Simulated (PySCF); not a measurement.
Gas-phase reaction: GeF4 + 2 GeCl3 ⇌ 3 GeCl2 + 2 F2

Computed with PySCF (xtb for GFN2) and rigid-rotor harmonic-oscillator thermochemistry at 1 bar. † marks an energy on the PBE0/def2-TZVP geometry and frequencies; other levels use their own. Open shells (unrestricted): GeCl3 (multiplicity 2); the rest are closed-shell singlets. GFN2 has no spin-polarisation term. Ge: all electrons, no relativistic terms. GeCl3: computed as isolated molecules; such fragments, hydroxides, amides, oligomers or adducts are transient or little studied in the gas. The harmonic model lacks anharmonicity and excited electronic states, which grow with temperature; levels with a mode under 35 cm⁻¹ are left out.

ΔH° and ΔS° at 298 K: GFN2-xTB 733 kJ, 281 J/K; M06-2X/def2-TZVP† 1314 kJ, 315 J/K; PBE0/def2-QZVP† 1197 kJ, 315 J/K; PBE0/def2-SVP† 1165 kJ, 315 J/K; r2SCAN/def2-TZVP† 1226 kJ, 315 J/K.

### Question
With the heat capacities included, give log10 K (1 bar) at 500, 1000, 1200, 1600, 2000 K from GFN2-xTB, M06-2X/def2-TZVP†, PBE0/def2-QZVP†, PBE0/def2-SVP†, r2SCAN/def2-TZVP†.

### Answer
```tsv
T (K)	GFN2-xTB	M06-2X/def2-TZVP†	PBE0/def2-QZVP†	PBE0/def2-SVP†	r2SCAN/def2-TZVP†
500	-62.0	-120.9	-108.7	-105.3	-111.7
1000	-24.2	-52.7	-46.6	-44.9	-48.1
1200	-18.0	-41.4	-36.3	-34.9	-37.5
1600	-10.3	-27.4	-23.5	-22.5	-24.5
2000	-5.8	-19.0	-15.9	-15.1	-16.7
```
